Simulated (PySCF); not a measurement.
Gas-phase reaction: 2 GeCl4 + 3 GeF3 + GeH3Cl → 3 GeHF3 + 3 GeCl3

Method: PySCF energies (xtb for GFN2) plus ideal-gas RRHO corrections (1 bar). † marks an energy on the PBE0/def2-TZVP geometry and frequencies; other levels use their own. Open shells (unrestricted): GeF3 (multiplicity 2), GeCl3 (multiplicity 2); the rest are closed-shell singlets. GFN2 has no spin-polarisation term. B3LYP is the form with VWN-RPA correlation. Ge: all electrons, no relativistic terms. GeF3, GeHF3, GeCl3: computed as isolated molecules; such fragments, hydroxides, amides, oligomers or adducts are transient or little studied in the gas.

LDA/def2-TZVP† gives ΔH°(298 K) = -111 kJ.

What do GFN2-xTB, PBE0/def2-QZVP†, B3LYP/def2-TZVP† give?

GFN2-xTB: -96 kJ; PBE0/def2-QZVP†: -108 kJ; B3LYP/def2-TZVP†: -122 kJ. For scale, ΔH°(298 K) is -111 kJ at this level, -94 kJ at ωB97M-V/def2-TZVP†, and runs from -129 to -85 kJ over the 19 levels computed.
